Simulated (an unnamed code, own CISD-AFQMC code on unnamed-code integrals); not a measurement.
H4BN, SMILES `BN` (lower singlet) (charge 0, multiplicity 1). This singlet lies 4.53 eV below the relaxed triplet at the level composite: frozen-core CCSD(T) with HF/cc-pVQZ and the correlation energy extrapolated as X^-3 from cc-pVTZ and cc-pVQZ, plus CCSDT(Q) minus CCSD(T) in cc-pVDZ // B3LYP-D3(BJ)/def2-TZVP (unnamed code).

Cartesian coordinates (Å):
```xyz
6

B      0.6850     0.0139    -0.0022
N     -0.7024    -0.0143     0.0023
H      1.2424     1.0436    -0.2302
H      1.2854    -0.9921     0.2219
H     -1.2379    -0.8468     0.1864
H     -1.2725     0.7957    -0.1782
```
Charge 0, multiplicity 1.

Frozen-core energies in cc-pVDZ from the unnamed code at a geometry from B3LYP-D3(BJ)/def2-TZVP; the HF reference has <S^2> = 0.00 and the T1 diagnostic is 0.014.

```csv
level,energy (Ha)
HF,-81.49921
MP2,-81.76411
CCSD,-81.79220
```

Question: Estimate the energies of CCSD(T), CCSDT, phaseless AFQMC, CISD trial (own CISD-AFQMC code on the unnamed code integrals; ±0.26 mHa) and CCSDT(Q), and give each level's difference from CCSDT(Q).

Answer: 
```json
[
 {"level": "MP2", "energy (Ha)": "-81.76411", "difference from CCSDT(Q) (mHa)": "36.41"},
 {"level": "CCSD", "energy (Ha)": "-81.79220", "difference from CCSDT(Q) (mHa)": "8.32"},
 {"level": "CCSD(T)", "energy (Ha)": "-81.79941", "difference from CCSDT(Q) (mHa)": "1.10"},
 {"level": "CCSDT", "energy (Ha)": "-81.79999", "difference from CCSDT(Q) (mHa)": "0.53"},
 {"level": "phaseless AFQMC, CISD trial (own CISD-AFQMC code on the unnamed code integrals; ±0.26 mHa)", "energy (Ha)": "-81.80066", "difference from CCSDT(Q) (mHa)": "-0.15"},
 {"level": "CCSDT(Q)", "energy (Ha)": "-81.80051", "difference from CCSDT(Q) (mHa)": "0.00"}
]
```
